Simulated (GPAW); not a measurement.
Worked example: self-consistent single point of LiCrS₂ (P1, 4 atoms in the cell) in GPAW

Computed with PBEsol, GPAW PAW datasets PBEsol (made by gpaw-setup) (plane waves; GPAW).

The input file:

```python
from ase import Atoms
from ase.units import GPa
from gpaw import GPAW, PW, FermiDirac

atoms = Atoms(['Li', 'Cr', 'S', 'S'],
              cell=[[3.494300, 0.000000, 0.000000],
                    [-1.747150, 3.026153, 0.000000],
                    [0.000000, 0.000000, 5.971380]],
              scaled_positions=[[-0.000888, 0.010879, 0.490964],
                                [-0.025390, -0.017217, -0.004770],
                                [0.687108, 0.354494, 0.786262],
                                [0.339171, 0.651843, 0.227544]],
              pbc=True)

atoms.set_initial_magnetic_moments([0.0, 3.0, 0.0, 0.0])

calc = GPAW(spinpol=True,
            mode=PW(850),
            xc='PBEsol',
            kpts={'size': (6, 6, 3), 'gamma': True},
            occupations=FermiDirac(0.02),
            nbands=-4,
            convergence={'density': 1e-05, 'energy': 1e-05, 'bands': -2},
            symmetry={'symmorphic': False, 'tolerance': 0.0005},
            maxiter=120,
            txt='-')

atoms.calc = calc

energy = atoms.get_potential_energy()
print('Energy (eV):', round(energy, 6))
forces = atoms.get_forces()
print('Forces (eV/Ang):')
print(forces.round(5))
stress = atoms.get_stress()
print('Stress (GPa, Voigt):', (stress / GPa).round(4))
```

Output (repeated stretches shortened):

```
Input parameters:
  convergence: {bands: -2,
                density: 1e-05,
                energy: 1e-05}
  kpts: {gamma: True,
         size: (6, 6, 3)}
  maxiter: 120
  mode: {ecut: 850.0,
         name: pw}
  nbands: -4
  occupations: {fixmagmom: False,
                name: fermi-dirac,
                width: 0.02}
  spinpol: True
  symmetry: {symmorphic: False,
             tolerance: 0.0005}
  xc: PBEsol

species:
  Li:
    name: Lithium
    Z: 3.0
    valence: 1
    core: 2
    charge: 0.0
    file: Li.PBEsol.gz

    # Using partial waves for Li as LCAO basis

  Cr:
    name: Chromium
    Z: 24.0
    valence: 6
    core: 18
    charge: 0.0
    file: Cr.PBEsol.gz

    # Using partial waves for Cr as LCAO basis

  S:
    name: Sulfur
    Z: 16.0
    valence: 6
    core: 10
    charge: 0.0
    file: S.PBEsol.gz

    # Using partial waves for S as LCAO basis

Reference energy: -50434.558644  # eV

Spin-polarized calculation.
Initial magnetic moment: 3.000000

Convergence criteria:
 Maximum [total energy] change in last 3 cyles: 1e-05 eV / valence electron
 Maximum integral of absolute [dens]ity change: 1e-05 electrons / valence electron
 Maximum integral of absolute [eigenst]ate change: 4e-08 eV^2 / valence electron
 Maximum number of scf [iter]ations: 120

Symmetries present (total): 1
Symmetries with fractional translations: 0
108 k-points: 6 x 6 x 3 Monkhorst-Pack grid + [1/12,1/12,0.000000]
56 k-points in the irreducible part of the Brillouin zone
       k-points in crystal coordinates                weights
   0:     0.00000000    0.00000000    0.00000000          1/108
   1:     0.00000000    0.00000000    0.33333333          2/108
   2:     0.00000000    0.16666667   -0.33333333          2/108
   [... 7 lines left out ...]
          ...
  55:     0.50000000    0.50000000    0.33333333          2/108

Wave functions: Plane wave expansion
  Cutoff energy: 850.000 eV
  Number of coefficients (min, max): 3532, 3591
  Pulay-stress correction: 0.000000 eV/Ang^3 (de/decut=0.000000)

Occupation numbers: Fermi-Dirac:
  width: 0.0200  # eV

Eigensolver

Densities:
  Coarse grid: 24*24*42 grid
  Fine grid: 48*48*84 grid
  Total Charge: 0.000000

Density mixing:
  Method: difference
  Backend: pulay
  Linear mixing parameter: 0.05
  old densities: 5
  Damping of long wavelength oscillations: 50

Hamiltonian:
  XC and Coulomb potentials evaluated on a 48*48*84 grid
  External potential:
    NoExternalPotential

XC parameters: PBEsol with 2 nearest neighbor stencil

Number of atoms: 4
Number of atomic orbitals: 21
Number of bands in calculation: 15
Number of valence electrons: 19
Bands to converge: 13

Density initialized from atomic densities
  15 bands from LCAO basis set

Atomic positions and initial magnetic moments

Positions:
   0 Li    -0.022110    0.032922    2.931733    ( 0.0000,  0.0000,  0.0000)
   1 Cr    -0.058640   -0.052101   -0.028483    ( 0.0000,  0.0000,  3.0000)
   2 S      1.781607    1.072753    4.695069    ( 0.0000,  0.0000,  0.0000)
   3 S      0.046298    1.972577    1.358752    ( 0.0000,  0.0000,  0.0000)

Unit cell:
           periodic     x           y           z      points  spacing
  1. axis:    yes    3.494300    0.000000    0.000000    24     0.1261
  2. axis:    yes   -1.747150    3.026153    0.000000    24     0.1261
  3. axis:    yes    0.000000    0.000000    5.971380    42     0.1422

  Lengths:   3.494300   3.494300   5.971380
  Angles:   90.000000  90.000000 119.999996

Effective grid spacing dv^(1/3) = 0.1377

     iter     time        total  log10-change:  magmom
                         energy   eigst   dens
iter:   1 --:--:--   -24.511801   +0.46           +2.9932
iter:   2 --:--:--   -24.830994   -0.58  -1.21    +2.9953
iter:   3 --:--:--   -24.832947   -1.23  -1.23    +3.0007
iter:   4 --:--:--   -24.772445   -1.11  -1.24    +3.0002
iter:   5 --:--:--   -24.795155   -1.48  -1.46    +3.0002
iter:   6 --:--:--   -24.770471   -2.12  -1.82    +3.0000
iter:   7 --:--:--   -24.761051   -2.34  -1.90    +3.0000
iter:   8 --:--:--   -24.760836   -3.50  -2.50    +3.0000
iter:   9 --:--:--   -24.760344   -3.23  -2.56    +3.0000
iter:  10 --:--:--   -24.760388   -4.10  -2.91    +3.0000
iter:  11 --:--:--   -24.760392c  -4.39  -2.90    +3.0000
iter:  12 --:--:--   -24.760324c  -4.52  -2.97    +3.0000
iter:  13 --:--:--   -24.760340c  -4.71  -3.14    +3.0000
iter:  14 --:--:--   -24.760337c  -5.28  -3.20    +3.0000
iter:  15 --:--:--   -24.760314c  -5.52  -3.26    +3.0000
iter:  16 --:--:--   -24.760308c  -5.18  -3.51    +3.0000
iter:  17 --:--:--   -24.760308c  -5.66  -3.74    +3.0000
iter:  18 --:--:--   -24.760308c  -6.00  -3.84    +3.0000
iter:  19 --:--:--   -24.760308c  -6.63  -4.14    +3.0000
iter:  20 --:--:--   -24.760307c  -6.38  -4.19    +3.0000
iter:  21 --:--:--   -24.760307c  -7.07  -4.38    +3.0000
iter:  22 --:--:--   -24.760307c  -7.51c -4.59    +3.0000
iter:  23 --:--:--   -24.760307c  -7.66c -4.64    +3.0000
iter:  24 --:--:--   -24.760307c  -7.88c -4.68    +3.0000
iter:  25 --:--:--   -24.760307c  -7.97c -4.91    +3.0000
iter:  26 --:--:--   -24.760307c  -8.25c -4.94    +3.0000
iter:  27 --:--:--   -24.760307c  -8.33c -5.06c   +3.0000

Converged after 27 iterations.

Dipole moment: (1.219342, 0.700634, 1.025820) |e|*Ang

Total magnetic moment: (0.000000, 0.000000, 3.000000)
Local magnetic moments:
   0 Li ( 0.000000,  0.000000,  0.001241)
   1 Cr ( 0.000000,  0.000000,  2.730786)
   2 S  ( 0.000000,  0.000000, -0.042180)
   3 S  ( 0.000000,  0.000000, -0.030482)

Energy contributions relative to reference atoms: (reference = -50434.558644)

Kinetic:         +5.029093
Potential:      -10.004166
External:        +0.000000
XC:             -20.161317
Entropy (-ST):   -0.000000
Local:           +0.376082
SIC:             +0.000000
--------------------------
Free energy:    -24.760307
Extrapolated:   -24.760307

Spin contamination: 0.126181 electrons
Showing only first 2 kpts
                      Up                     Down
 Kpt  Band  Eigenvalues  Occupancy  Eigenvalues  Occupancy
  0     7      4.55343    1.00000      5.25289    1.00000
  0     8      5.03888    1.00000      7.00956    0.00000
  0     9      5.29170    1.00000      7.06216    0.00000
  0    10      5.50422    1.00000      7.32833    0.00000

  1     7      4.18195    1.00000      5.19419    1.00000
  1     8      5.11608    1.00000      6.99447    0.00000
  1     9      5.28766    1.00000      7.06125    0.00000
  1    10      5.47843    1.00000      7.60248    0.00000

Fermi level: 6.07007

Gap: 0.674 eV
Transition (v -> c):
  (s=0, k=16, n=10, [0.17, 0.00, -0.33]) -> (s=1, k=9, n=8, [0.00, 0.50, 0.33])
Direct/indirect transitions are different
Direct gap: 1.065 eV
Transition at: (s=0->1, k=30, n=10, [0.33, -0.33, 0.33])
Energy (eV): -24.760307

Forces in eV/Ang:
  0 Li    0.07793   -0.03644    0.06934
  1 Cr    0.75284    0.71506    0.72309
  2 S    -0.39335   -0.80444   -0.41651
  3 S    -0.43771    0.12558   -0.37622

Stress tensor:
     0.017675     0.000527     0.000345
     0.000527     0.002787    -0.013566
     0.000345    -0.013566     0.008391
Stress (GPa, Voigt): [ 2.8318  0.4466  1.3444 -2.1735  0.0552  0.0844]
```

The run converged in 27 iterations. GPAW prints stress with tension positive.

The starting cell comes from a database of computed structures (which also holds hypothetical and non-ambient phases and stackings), without a prior relaxation at this level. Its atoms were displaced at random from the sites of space group no. 164. With one magnetic atom in the cell only a parallel order is possible. Forces in this geometry exceed 1 eV/Å.

Cost on one core of a shared machine: roughly 4 min.
